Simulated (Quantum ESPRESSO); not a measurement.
Rb₂ScInCl₆, space group Fm-3m (No. 225):

```yaml
crystal:
  lattice:
    - [0.00000, 5.46835, 5.46835]
    - [5.46835, 0.00000, 5.46835]
    - [5.46835, 5.46835, 0.00000]
  atoms:
    - { symbol: Rb, position: [0.75000, 0.75000, 0.75000] }
    - { symbol: Rb, position: [0.25000, 0.25000, 0.25000] }
    - { symbol: Sc, position: [0.00000, 0.00000, 0.00000] }
    - { symbol: In, position: [0.50000, 0.50000, 0.50000] }
    - { symbol: Cl, position: [0.77246, 0.22754, 0.22754] }
    - { symbol: Cl, position: [0.22754, 0.77246, 0.77246] }
    - { symbol: Cl, position: [0.22754, 0.77246, 0.22754] }
    - { symbol: Cl, position: [0.77246, 0.22754, 0.77246] }
    - { symbol: Cl, position: [0.22754, 0.22754, 0.77246] }
    - { symbol: Cl, position: [0.77246, 0.77246, 0.22754] }
```
The cell comes from the Materials Project (a computed structure). It is Rb2ScInCl6 in Fm-3m; whether this form has been observed was not checked. Stability against distortions was not tested. The run has no spin polarisation.

| site | Wyckoff letter | site symmetry |
|---|---|---|
| Rb | c | -43m |
| Sc | a | m-3m |
| In | b | m-3m |
| Cl | e | 4mm |

Cores are frozen. Against all-electron runs on small test molecules, this scheme's |Vzz| missed by −3 to −9 % on Cl.

Q: Where does symmetry force the field gradient to vanish or to be axial, and what does PBE PAW (JTH datasets; density from pw.x of a modified build of Quantum ESPRESSO, gradients reconstructed from it by a script) give?

A: 
```tsv
site	by symmetry	Vzz (a.u.)	η_Q
Rb	vanishes (cubic site)	0	–
Sc	vanishes (cubic site)	0	–
In	vanishes (cubic site)	0	–
Cl	axial, η = 0 (an axis of order 3 or more)	0.619	0.00
```
